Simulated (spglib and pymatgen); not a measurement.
```cif
data_Na4O8Tb4
_chemical_formula_sum 'Na4 Tb4 O8'
_space_group_name_H-M_alt 'I41/amd :1'
_space_group_IT_number 141
_space_group_name_Hall 'I 4bw 2bw -1bw'
_cell_length_a 4.60710
_cell_length_b 4.60710
_cell_length_c 10.31555
_cell_angle_alpha 90.000
_cell_angle_beta 90.000
_cell_angle_gamma 90.000
loop_
_atom_site_label
_atom_site_type_symbol
_atom_site_symmetry_multiplicity
_atom_site_Wyckoff_symbol
_atom_site_fract_x
_atom_site_fract_y
_atom_site_fract_z
_atom_site_occupancy
Na1 Na 4 a 0.00000 0.00000 0.00000 1
Tb1 Tb 4 b 0.00000 0.00000 0.50000 1
O1 O 8 e 0.00000 0.00000 0.27762 1
```

Task: What layers does a cut along (001) meet, and what is the surface unit cell?

Result: Surface mesh 4.607 Å × 4.607 Å, angle 90.0°, area 21.23 Å². The stacking repeats (up to a lateral shift) every 5.158 Å. Layers (atoms within 0.1 Å grouped), per mesh:

```csv
layer,height (Å),atoms,formal charge,gap to next (Å)
1,0.00,O,-2,0.28
2,0.28,Na Tb,+4,0.28
3,0.57,O,-2,2.01
4,2.58,O,-2,0.28
5,2.86,Na Tb,+4,0.28
6,3.15,O,-2,2.01
```

With formal charges Na +1, Tb +3, O -2: the layers are charged, but a repeat unit that starts at layer 1 has no dipole, Tasker type II (non-polar for that cut).

Coordinates from mp-6964 of the Materials Project (computed, not measured). By spglib and pymatgen, symprec 0.01 Å.
